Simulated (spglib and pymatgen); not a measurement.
## Dy(PPt4)2 structure problem

```
Dy(PPt4)2
1.0
    5.95753    -2.00642     0.00000
    5.95753     2.00642     0.00000
   -5.67936     0.00000     7.46530
Dy P Pt
1 2 8
Direct
  0.50000   0.50000   0.50000
  0.05787   0.05787   0.29018
  0.94213   0.94213   0.70982
  0.21931   0.21931   0.58375
  0.78069   0.78069   0.41625
  0.82279   0.82279   0.15485
  0.17721   0.17721   0.84515
  0.16636   0.16636   0.15290
  0.83364   0.83364   0.84710
  0.47658   0.47658   0.13093
  0.52342   0.52342   0.86907
```

**Question.** Give the reciprocal lattice vectors (with 2π) and the volume of the Brillouin zone.

**Answer.** rows in 1/Å:
```
 0.5273  -1.5658   0.4012
 0.5273   1.5658   0.4012
 0.0000   0.0000   0.8417
```

Zone volume 1.390 Å⁻³.

**Question.** Reduce the Γ-centred 10×10×6 Monkhorst–Pack mesh by symmetry and time reversal: how many points are left?

**Answer.** 172 of 600.

Coordinates from mp-568782 of the Materials Project (computed, not measured). (spglib and pymatgen; tolerance 0.01 Å.)
